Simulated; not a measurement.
Input (SVWN5/def2-TZVPD):

Input for the program:
```yaml
crystal:
  periodic: [false, false, false]
  atoms:
    - {symbol: Cl, position_ang: [-0.54221995, -1.76617131, 0.01326095]}
    - {symbol: Ge, position_ang: [0.51640954, 0.00111244, -0.00070279]}
    - {symbol: Cl, position_ang: [-0.54985823, 1.76381879, -0.01177471]}
    - {symbol: H, position_ang: [2.04022379, 0.00439500, -0.00277659]}
basis:
  gaussian:
    orbitals: def2-TZVPD
hamiltonian:
  xc: {name: SVWN5}
total_charge: 1
output: {forces: true}
```

End of the output:

```
WARN dft: RAYON_NUM_THREADS=1 ignored (pool sized by the plan → 1); use --threads N
Functional definition: SVWN5
integrals: 0.09 GiB planned
984 factors; their error is unknown
mean field: 0.53 GiB planned
mean field evaluation 1: about -81403.6306 eV, gradient 4.6e1 eV
mean field evaluation 2: about -81391.4673 eV, gradient 8.9e1 eV
mean field evaluation 4: about -81407.4766 eV, gradient 4.3e0 eV
mean field evaluation 8: about -81407.5074 eV, gradient 8.6e-2 eV
mean field evaluation 16: about -81407.5074 eV, gradient 6.6e-6 eV
mean field -81407.50744001 eV, -2991.6707184301 hartree, gradient 5.7e-6 eV, S^2 0.000000; 0 other end points of the search recorded, 0 dependent functions left out
the calculation of the forces begins
reference -81407.50748844 eV, -2991.6707202097 hartree; 33, 33 occupied and 122, 122 virtual orbitals, 984 factors
Total energy: -81407.50748844 eV, -2991.6707202097 hartree
Atom 0 at    -0.542220    -1.766171     0.013261 Å, force     0.221222     0.411558    -0.003218 eV/Å
Atom 1 at     0.516410     0.001112    -0.000703 Å, force    -0.582360    -0.001255     0.000793 eV/Å
Atom 2 at    -0.549858     1.763819    -0.011775 Å, force     0.223001    -0.410601     0.002613 eV/Å
Atom 3 at     2.040224     0.004395    -0.002777 Å, force     0.138137     0.000298    -0.000188 eV/Å
Dipole moment:     0.423849     0.000913    -0.000577 e Å
```
